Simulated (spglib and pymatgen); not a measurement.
Space group Fddd, origin choice 1 (No. 70); a = 5.647 Å, b = 13.561 Å, c = 23.881 Å, α = 90.00°, β = 90.00°, γ = 90.00°

```tsv
atom	site	symmetry	x	y	z
K	16g	..2	0.0000	0.0000	0.3200
V	8b	222	0.5000	0.5000	0.5000
Cu	8a	222	0.0000	0.0000	0.0000
Se	32h	1	0.2667	0.0997	0.0562
```

### Question
Describe the stacking of atomic layers parallel to (001) and the surface mesh of an ideal cut.

### Answer
Surface mesh 5.647 Å × 7.345 Å, angle 112.6°, area 38.29 Å². The stacking repeats (up to a lateral shift) every 11.940 Å. Layers (atoms within 0.1 Å grouped), per mesh:

```tsv
layer	height (Å)	atoms	gap to next (Å)
1	0.00	K	0.33
2	0.33	Se2	1.34
3	1.67	Cu V	1.34
4	3.01	Se2	0.33
5	3.34	K	2.63
6	5.97	K	0.33
7	6.30	Se2	1.34
8	7.64	Cu V	1.34
9	8.98	Se2	0.33
10	9.31	K	2.63
```

Coordinates from mp-15220 of the Materials Project (computed, not measured). Analysis: spglib and pymatgen, 0.01 Å.
